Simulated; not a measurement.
## Scanning the volume in random rock-salt alloy of TiN and TiO

Aim: the energy and the gap along the volume, with no relaxation at each point.

Main program and level: unnamed code; Kohn-Sham DFT, PBEsol, PAW set soft_1, plane waves.

### Step 1. Starting point

The cell holds 64 atoms: 32 Ti, 28 O and 4 N. Its edges and angles: a = 8.370 Å, b = 8.370 Å, c = 8.370 Å, α = 90.0°, β = 90.0°, γ = 90.0°. Rock-salt TiN, 2 x 2 x 2 conventional cells, 28 of 32 N sites given to O at random (x = 0.875), lattice by Vegard's rule (a = 4.185 A); displaced by a Gaussian of 0.02 A.

### Step 2. The script

ASE makes the structure inside the script; the seeds are typed, so the same atoms come back each time. The 2×2×2 mesh is chosen so that along the periodic directions points times cell width come to 16.7 Å or more. A smearing of 0.025 eV is typed, narrow for a metal. The PAW files are read from a folder beside the script (unnamed code's set soft_1), and the density starts from superposed atoms. These files were made with PBE and serve the other functionals as an approximation. The atoms are relaxed first, so that the scan starts at or near a minimum at this cell. The cell is scaled with the atoms at fixed fractional positions, and a Birch–Murnaghan curve is fitted.

scan.py reads:

```python
import time
import warnings
import numpy as np
from ase.build import bulk
from ase.eos import EquationOfState
from ase.units import GPa
import dft as az

warnings.simplefilter("ignore", az.DeckWarning)
u = bulk('TiN', 'rocksalt', a=4.1848, cubic=True)
atoms = u.repeat([2, 2, 2])
rng = np.random.default_rng(133)
sites = rng.permutation([a.index for a in atoms if a.symbol == 'N'])
new = ['O'] * 28
for k, e in zip(sites, new): atoms[k].symbol = e
atoms.rattle(0.02, seed=133)
atoms.wrap()
print(atoms.get_chemical_formula(), "-", len(atoms), "atoms; cell", atoms.cell.cellpar().round(3))

def setup(atoms):
    return (
        az.Crystal.from_ase(atoms)
        .calculation()
        .functional("pbesol")
        .pseudopotentials("paw", paw={"folder": "./paw"}, xc_functional="pbe")
        .basis(450)
        .kpoints(2, 2, 2)
        .occupations("gaussian", width=0.025)
    )

def gap_of(report):
    e = np.concatenate(report["eigenvalues_ev"]); f = np.concatenate(report["occupations"])
    f = f / f.max()  # a half-filled level counts on both sides, so the gap is then zero
    return e[f > 0.3].max(), e[f < 0.7].min()

def relaxed(atoms):
    steps = []
    calc = setup(atoms).relax(force_tolerance=0.03, max_steps=59).forces()
    keep = lambda event: steps.append(event["data"]) if event["event"] == "relax_step" and event["data"].get("accepted", True) else None
    try:
        az.Session.from_yaml(calc.to_yaml()).plan(threads=4).execute(on_event=keep)
    except az.NonConvergedError as error:
        print("relaxation stopped at the step limit:", str(error).split(". ")[0])
    final = atoms.copy()
    final.set_cell(steps[-1].get("cell_ang", atoms.cell))
    final.positions = steps[-1]["positions_ang"]
    print(f"{len(steps)} steps, energy change {steps[-1]['lagrangian_ev'] - steps[0]['lagrangian_ev']:+.3f} eV, largest force component {steps[-1]['allowed_force_max_ev_ang']:.3f} eV/A", flush=True)
    return final

start = time.time()
start_cell = relaxed(atoms)
start_cell.set_constraint()
print(f"relaxed first, in {time.time() - start:.0f} s")

rows = []
for x in [0.93, 0.96, 0.99, 1.02, 1.05, 1.08, 1.11]:
    a = start_cell.copy()
    a.set_cell(a.cell[:] * x ** (1 / 3), scale_atoms=True)
    try:
        r = setup(a).forces().stress().band_table().run(threads=4).report
    except az.DftError as error:
        print(x, 'failed:', str(error)[:110])
        continue
    print(x, f"F = {r['free_energy_ev']:.4f} eV after {r['n_iterations']} iterations", flush=True)
    homo, lumo = gap_of(r)
    rows.append((x, r['free_energy_ev'], np.sqrt(np.mean(np.square(r['forces_ev_ang']))), max(lumo - homo, 0), np.trace(r['stress_gpa']) / 3))
low = min(e for _, e, *_ in rows)
print("      V/V0  E - Emin (meV/atom)  rms force (eV/A)  gap (eV)  P (GPa)")
for x, e, f, gap, p in rows:
    print(f"{x:10.3f} {1000 * (e - low) / len(atoms):20.2f} {f:17.3f} {gap:9.3f} {p:8.2f}")
eos = EquationOfState([x * atoms.get_volume() for x, *_ in rows], [e for _, e, *_ in rows], "birchmurnaghan")
v0, e0, b0 = eos.fit()
print(f"fit with the ions carried along unrelaxed: V0 = {v0 / len(atoms):.3f} A^3/atom ({v0 / atoms.get_volume():.3f} of the start), B0 = {b0 / GPa:.1f} GPa")
```

Command:

```
$ python scan.py
```

What it wrote:

```text
N4O28Ti32 - 64 atoms; cell [ 8.37  8.37  8.37 90.   90.   90.  ]
14 steps, energy change -5.274 eV, largest force component 0.010 eV/A
relaxed first, in 625 s
0.93 F = -96462.7016 eV after 11 iterations
0.96 F = -96465.4487 eV after 11 iterations
0.99 F = -96467.0323 eV after 11 iterations
1.02 F = -96467.6278 eV after 12 iterations
1.05 F = -96467.3767 eV after 13 iterations
1.08 F = -96466.4021 eV after 13 iterations
1.11 F = -96464.8091 eV after 13 iterations
      V/V0  E - Emin (meV/atom)  rms force (eV/A)  gap (eV)  P (GPa)
     0.930                76.97             0.112     0.031    30.91
     0.960                34.05             0.060     0.028    19.45
     0.990                 9.30             0.015     0.025     9.69
     1.020                 0.00             0.027     0.023     1.35
     1.050                 3.92             0.064     0.000    -5.76
     1.080                19.15             0.097     0.000   -11.83
     1.110                44.04             0.127     0.000   -17.01
fit with the ions carried along unrelaxed: V0 = 9.393 A^3/atom (1.025 of the start), B0 = 255.5 GPa
```

The job ended after 18 min (4 threads of Arm Neoverse V1, shared host; peak memory 5.4 GiB; 71 min of CPU time).

### Step 3. What came out

* lowest point of the scan: 1.02 times the starting volume
* energy range: 77.0 meV/atom
* fitted volume: 9.393 Å³/atom
* fitted bulk modulus, ions unrelaxed: 255.5 GPa

In words: The lowest of the points computed is at 1.02 times the starting volume; the scan spans 77.0 meV/atom. With the ions carried along unrelaxed the modulus tends to lie above the relaxed one. Bands overlap or touch in every run, so the cell is a metal at this level and any non-zero gap printed is a spacing between sampled levels. A metal needs a dense mesh, and this one wasn't tested.

[Logs are printed without paths, hosts, clocks, repeated set-up lines and the standing remarks that a program may print on its own settings, such as how far it seeks lower states.]

[Hosts, paths, dates, database ids (printed as entryN), source tags and the programs' standing remarks are cut or masked in the printed files.]

[Scripts of this kind were picked in part by their result: those with far moves, changed bonds, near-zero gaps or large misses at database cells are mostly left out.]
